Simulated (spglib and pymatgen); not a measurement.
Simulated powder pattern, Cu Kα, λ = 1.54184 Å (kinematic, ideal powder, no thermal factors, no anomalous dispersion; the 14 strongest lines at most, above 1 %, up to 2θ = 90°):

```json
[
 {"2θ (°)": "18.61", "I/Imax (%)": "3.7"},
 {"2θ (°)": "32.52", "I/Imax (%)": "100"},
 {"2θ (°)": "37.73", "I/Imax (%)": "56"},
 {"2θ (°)": "42.39", "I/Imax (%)": "2.0"},
 {"2θ (°)": "54.42", "I/Imax (%)": "39"},
 {"2θ (°)": "64.85", "I/Imax (%)": "42"},
 {"2θ (°)": "68.12", "I/Imax (%)": "13"},
 {"2θ (°)": "80.58", "I/Imax (%)": "6.2"},
 {"2θ (°)": "89.61", "I/Imax (%)": "19"}
]
```

Task: Which structure gives this pattern?
A. Yb2Sn2O7, Fd-3m, origin choice 1 (No. 227), a = b = c = 10.5372 Å, α = β = γ = 90.00°
B. YbSnPd, P-62m (No. 189), a = b = 7.7917 Å, c = 3.7675 Å, α = β = 90.00°, γ = 120.00°
C. YbZnSn, P6₃mc (No. 186), a = b = 4.6619 Å, c = 7.4560 Å, α = β = 90.00°, γ = 120.00°
D. Yb3SnO, Pm-3m (No. 221), a = b = c = 4.7685 Å, α = β = γ = 90.00°

Result: D, Yb3SnO, Pm-3m (No. 221), a = b = c = 4.7685 Å, α = β = γ = 90.00°

Other candidates: YbSnPd, DFT-relaxed, Materials Project mp-4106; Yb2Sn2O7, DFT-relaxed, Materials Project mp-20342; YbZnSn, DFT-relaxed, Materials Project mp-11831.

The structure is the DFT-relaxed one (GGA, GGA+U or r2SCAN) of Materials Project entry mp-11651. By spglib and pymatgen, symprec 0.01 Å.
